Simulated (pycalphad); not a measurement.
CALPHAD calculation (pycalphad, COST 507 light-alloy database (1999)), 1 atm. The database dates from 1999; later assessments differ in places, in temperatures and in the compounds included. Phase fractions are per mole of atoms. Diffusion is slow at the low end, where real alloys seldom reach equilibrium.

Q: Give the equilibrium state of Ta-64.9Ti (at.%) at 725 K.

A: 
```
T = 725.00 K, P = 101325 Pa, N = 1 mol of atoms
G = -31266 J/mol, H = 13262 J/mol, S = 61.42 J/(mol K)  (SER reference)
chemical potentials (J/mol): Ta -36832, Ti -28256
phase             fraction      x(Ta)      x(Ti)
HCP_A3              0.5685     0.0219     0.9781
BCC_A2              0.4315     0.7845     0.2155
```

Q: Give the equilibrium state of Ta-64.9Ti (at.%) at 2300 K.

A: LIQUID, fraction 0.757, with 68.5 Ti at.%; BCC_A2, fraction 0.243, with 53.5 Ti at.%.

BCC_A2 is bcc; HCP_A3 is hcp.
